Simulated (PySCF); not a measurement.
Gas-phase reaction: 4 CH2F = CH3CF3 + 4 H + C2HF

Computed with PySCF and rigid-rotor harmonic-oscillator thermochemistry at 1 bar. † marks an energy on the PBE0/def2-TZVP geometry and frequencies; other levels use their own. Open shells (unrestricted): CH2F (multiplicity 2), H (multiplicity 2); the rest are closed-shell singlets. B3LYP is the form with VWN-RPA correlation. CH2F: computed as isolated molecules; such fragments, hydroxides, amides, oligomers or adducts are transient or little studied in the gas. The harmonic model lacks anharmonicity and excited electronic states, which grow with temperature; levels with a mode under 35 cm⁻¹ are left out. Internal rotation in CH3CF3 is treated as a harmonic vibration of one conformer, which makes the entropy rough.

```tsv
level	ΔE electronic, kJ	ΔH°(298 K), kJ	ΔS°(298 K), J/K	ΔG°(600 K), kJ
B3LYP/def2-TZVP†	470	411	30	387
M06-2X/def2-TZVP†	388	330	30	306
PBE0/def2-TZVP	423	364	30	340
r2SCAN/def2-TZVP†	460	402	30	378
LDA/def2-TZVP†	371	313	30	289
```
ΔH° is lowest at LDA/def2-TZVP† and highest at B3LYP/def2-TZVP†. No reference value is set beside these.
